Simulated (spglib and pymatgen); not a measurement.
## PrCuSn: a form to analyse

A powder of PrCuSn is hexagonal.

Simulated powder pattern, Mo Kα, λ = 0.71073 Å (kinematic, ideal powder, no thermal factors, no anomalous dispersion; the 18 strongest lines at most, above 1 %, up to 2θ = 45°):

| 2θ (°) | I/Imax (%) |
|---|---|
| 10.37 | 4.2 |
| 11.53 | 5.8 |
| 14.47 | 100 |
| 18.01 | 55 |
| 18.36 | 1.8 |
| 20.20 | 13 |
| 23.18 | 28 |
| 27.19 | 34 |
| 29.51 | 27 |
| 31.46 | 11 |
| 32.29 | 10.0 |
| 36.49 | 6.4 |
| 37.22 | 6.2 |
| 37.67 | 12 |
| 39.44 | 10 |
| 41.64 | 8.5 |
| 42.05 | 7.9 |
| 43.67 | 3.6 |

Q: What lattice and cell parameters give these lines?

A: Centring P, a = b = 4.5407 Å, c = 8.1066 Å, α = β = 90.00°, γ = 120.00°. Lines: 10.37° (1 0 -1 0), 11.53° (1 0 -1 1), 14.47° (1 0 -1 2), 18.01° (1 1 -2 0), 18.36° (1 0 -1 3), 20.20° (0004), 23.18° (2 0 -2 2), 27.19° (1 1 -2 4), 29.51° (2 1 -3 2), 31.46° (3 0 -3 0), 32.29° (1 0 -1 6), 36.49° (2 2 -4 0), 37.22° (2 0 -2 6), 37.67° (3 0 -3 4), 39.44° (3 1 -4 2), 41.64° (2 1 -3 6), 42.05° (2 2 -4 4), 43.67° (4 0 -4 2). The structure behind the pattern has space group P6₃/mmc (No. 194); the lines alone need not fix it.

Coordinates from mp-1018893 of the Materials Project (computed, not measured). Worked out with spglib and pymatgen to 0.01 Å.
